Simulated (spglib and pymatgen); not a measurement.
Ho₂Re₃Si₅: one structure

Ho₂Re₃Si₅: tetragonal, a = 10.9375 Å, b = 10.9375 Å, c = 5.4882 Å, α = 90.00°, β = 90.00°, γ = 90.00°.

Give the spacings of the planes (110) and (-1 1 3) and the angle between them.

d(110) = 7.734 Å, d(-1 1 3) = 1.780 Å, angle between normals 90.0°; both lie in the zone [3 -3 2].

Give the spacings of the planes (223) and (-2 0 3) and the angle between them.

d(223) = 1.654 Å, d(-2 0 3) = 1.735 Å, angle between normals 40.4°; both lie in the zone [3 -6 2].

Compute d for (-1 1 1) and (311) and their interplanar angle.

d(-1 1 1) = 4.476 Å, d(311) = 2.926 Å, angle between normals 77.5°; both lie in the zone [0 1 -1].

Coordinates from mp-1204182 of the Materials Project (computed, not measured). Analysis: spglib and pymatgen, 0.01 Å.
